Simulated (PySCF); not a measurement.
Ligand exchange on a metal centre used in film growth or etching (Zr OCH3-SH). Gas-phase values, no solvent. One relaxed conformer stands for each flexible species; it need not be the lowest.

Computed with PBE-D3(BJ)/def2-TZVP // PBE-D3(BJ)/def2-SVP in PySCF. All candidates: neutral, multiplicity 1. 

```
Property          Value
-------------  --------
HOMO–LUMO gap   4.33 eV
HOMO           -5.62 eV
LUMO           -1.29 eV
```

### Question
Identify which member has these values.
A) [Zr(OCH3)3(SH)]
B) [Zr(OCH3)(SH)3]
C) [Zr(OCH3)4]

### Answer
A, [Zr(OCH3)3(SH)]. The others give [Zr(OCH3)4]: 5.48 eV, -6.02 eV, -0.54 eV; [Zr(OCH3)(SH)3]: 3.65 eV, -6.28 eV, -2.63 eV
